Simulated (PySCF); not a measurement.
ClO3Re, SMILES [O]=[Re](=[O])(=[O])[Cl] (connectivity only; charge and spin as stated), charge -1, multiplicity 2. Geometry: PBE-D3(BJ)/def2-SVPD. The spin state was assumed, not searched. The isomer is the one that the SMILES or the coordinates give; other isomers of the formula were not compared. The def2 effective core potentials stand for the cores of Re; spin–orbit coupling is left out.

These are PBE-D3(BJ)/def2-SVPD (PySCF) values and carry that method's errors.

Harmonic wavenumbers (cm⁻¹): 120, 147, 237, 261, 282, 322, 847, 885, 918. Rotational constants (GHz): 4.123, 1.857, 1.707; symmetry number 1.

Problem. Work out the zero-point energy and the ideal-gas rigid-rotor harmonic-oscillator thermochemistry at 298.15 K and 1 atm.

Solution. ZPE = ½ Σ hcν = ½ × 4017 cm⁻¹ = 5.74 kcal/mol. H − E(el) = 10.20 kcal/mol. Entropy in cal/(mol K): translation 42.67, rotation 27.60, vibration 12.57, spin 1.38, total 84.22. G − E(el) = -14.91 kcal/mol. Cp = 20.23 cal/(mol K). Modes under 150 cm⁻¹ make the vibrational entropy uncertain.
